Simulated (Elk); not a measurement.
A series of runs on SrGa₂ (P6/mmm, 3 atoms in the cell)

```
SrGa2
1.0
    4.30786     0.00000     0.00000
   -2.15393     3.73072     0.00000
    0.00000     0.00000     4.80054
Sr Ga
1 2
Direct
  0.00000   0.00000   0.00000
  0.33333   0.66667   0.50000
  0.66667   0.33333   0.50000
```

Base run A: PBEsol, all-electron FP-LAPW, Elk's shipped species files, APW+lo basis with extra local orbitals run with Elk, self-consistent single point.

Its settings: xctype = 22; rgkmax = 7.5; stype = 0; swidth = 0.00999582 Ha; ngridk = 5 5 4; gmaxvr = 16 1/bohr; nxlo = 2; lorbcnd = true; rmtscf = 0.92; lmaxi = 2; maxscl = 100.

The starting cell comes from a database of computed structures (which also holds hypothetical and non-ambient phases and stackings), without a prior relaxation at this level. Values depend on the basis (sphere radii, cutoffs, local orbitals), which need not be converged.

ΔE is the total energy (no entropy term) per atom less that of run A. 

```tsv
run	swidth	ΔE (meV/atom)
A	0.00999582 Ha	0.00
B	7.34986e-05 Ha	-8.6
C	0.000367493 Ha	-8.6
D	0.000918733 Ha	-8.6
E	0.00183747 Ha	-8.5
F	0.00367493 Ha	-7.9
G	0.0055124 Ha	-6.2
H	0.00734986 Ha	-4.0
I	0.0110248 Ha	2.1
J	0.0183747 Ha	23.6
K	0.0293995 Ha	69.3
```

Run C against A: The total energy drops by 8.6 meV/atom.

Run J against A: The total energy goes up by 23.6 meV/atom.

Run F against A: The total energy goes down by 7.9 meV/atom.
